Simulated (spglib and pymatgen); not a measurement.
# Dy$_{2}$Pd$_{2}$Pb in P4/mbm

```cif
data_Dy4Pb2Pd4
_chemical_formula_sum 'Dy4 Pd4 Pb2'
_space_group_name_H-M_alt 'P4/mbm'
_space_group_IT_number 127
_space_group_name_Hall '-P 4 2ab'
_cell_length_a 7.82058
_cell_length_b 7.82058
_cell_length_c 3.63844
_cell_angle_alpha 90.000
_cell_angle_beta 90.000
_cell_angle_gamma 90.000
loop_
_atom_site_label
_atom_site_type_symbol
_atom_site_symmetry_multiplicity
_atom_site_Wyckoff_symbol
_atom_site_fract_x
_atom_site_fract_y
_atom_site_fract_z
_atom_site_occupancy
Dy1 Dy 4 h 0.17193 0.32807 0.50000 1
Pd1 Pd 4 g 0.37515 0.12485 0.00000 1
Pb1 Pb 2 a 0.00000 0.00000 0.00000 1
```

**Question.** Do the factor-group analysis of the Γ-point phonons.

**Answer.** Point group 4/mmm, 10 atoms in the primitive cell, 30 modes. Γ = 2A1g + 2A2g + 2B1g + 2B2g + 2Eg + A1u + 3A2u + 2B1u + 6Eu. Acoustic: A2u + Eu. IR active: 2A2u + 5Eu. Raman active: 2A1g + 2B1g + 2B2g + 2Eg. Silent: 2A2g + A1u + 2B1u. (Labels as in phonopy's character tables, standard setting.)

The structure is the DFT-relaxed one (GGA, GGA+U or r2SCAN) of Materials Project entry mp-31088. (spglib and pymatgen; tolerance 0.01 Å.)
